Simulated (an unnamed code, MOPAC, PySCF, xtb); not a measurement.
Potential energy curve for CN, doublet.

Methods: GFN1-xTB (xtb); UKS-LDA (SVWN5)/6-31G* = PySCF with unrestricted LDA (SVWN5)/6-31G*, spherical d; AM1, unrestricted, heats of formation (MOPAC); MRCISD+Q = FIC MRCISD+Q on CASSCF(9,8)/cc-pVQZ, frozen core run with the unnamed code.

Energies relative to the lowest point of each curve near equilibrium, in mEh; the last columns give the difference from MRCISD+Q:

| R / Å | GFN1-xTB | UKS-LDA (SVWN5)/6-31G* | AM1 | MRCISD+Q | GFN1-xTB − MRCISD+Q | UKS-LDA (SVWN5)/6-31G* − MRCISD+Q | AM1 − MRCISD+Q |
|---|---|---|---|---|---|---|---|
| 0.86 | 388.6 | 440.4 | 321.6 | 400.0 | -11.4 | 40.4 | -78.4 |
| 0.93 | 179.6 | 224.0 | 167.0 | 201.8 | -22.1 | 22.2 | -34.8 |
| 1.00 | 65.6 | 97.3 | 69.6 | 86.5 | -20.9 | 10.8 | -16.9 |
| 1.04 | 29.6 | 53.3 | 34.9 | 46.8 | -17.1 | 6.5 | -11.8 |
| 1.08 | 8.9 | 24.5 | 13.0 | 21.0 | -12.1 | 3.5 | -8.0 |
| 1.12 | 0.0 | 7.8 | 1.9 | 6.3 | -6.3 | 1.5 | -4.4 |
| 1.16 | 0.0 | 0.6 | 0.0 | 0.2 | -0.2 | 0.4 | -0.2 |
| 1.19 | 4.5 | 0.0 | 3.6 | 0.0 | 4.5 | 0.0 | 3.6 |
| 1.21 | 9.3 | 1.5 | 8.1 | 1.6 | 7.7 | -0.1 | 6.5 |
| 1.29 | 38.1 | 19.1 | 38.3 | 18.2 | 19.9 | 0.9 | 20.2 |
| 1.32 | 51.8 | 29.1 | 53.1 | 27.4 | 24.4 | 1.7 | 25.6 |
| 1.44 | 113.3 | 78.9 | 100.0 | — | — | — | — |
| 1.56 | 171.0 | 129.9 | 143.9 | — | — | — | — |
| 1.73 | 235.4 | 186.9 | 200.3 | — | — | — | — |
| 1.90 | 294.9 | 235.4 | 241.9 | — | — | — | — |
| 2.09 | 351.5 | 273.6 | 265.0 | — | — | — | — |
| 2.36 | 410.2 | 306.3 | — | — | — | — | — |
| 2.53 | — | 318.4 | — | — | — | — | — |
| 2.81 | — | 330.3 | — | — | — | — | — |
| 3.10 | — | 337.1 | — | — | — | — | — |
| 3.46 | — | 341.5 | — | — | — | — | — |
| 4.08 | — | 344.4 | — | — | — | — | — |

GFN1-xTB is furthest from MRCISD+Q at 1.32 (24.4 mEh, above); its mean absolute difference over the points is 13.3 mEh.

UKS-LDA (SVWN5)/6-31G* is furthest from MRCISD+Q at 0.86 (40.4 mEh, above); its mean absolute difference over the points is 8.0 mEh.

AM1 is furthest from MRCISD+Q at 0.86 (-78.4 mEh, below); its mean absolute difference over the points is 19.1 mEh.

A dash means that the run gave no value there, or that the column was ended at a point which the program doubted or which failed a test of continuity chosen for this set; such a test can also cut sound points.

The unrestricted solution behind UKS-LDA (SVWN5)/6-31G* changes between 1.90 and 2.09 Å and between 2.09 and 2.36 Å and between 4.08 and 4.65 Å, which can leave a kink. The unrestricted determinant behind UKS-LDA (SVWN5)/6-31G* is spin-contaminated at 1.90 to 4.08 Å (<S²> up to 2.7, against 0.75 for a pure doublet).
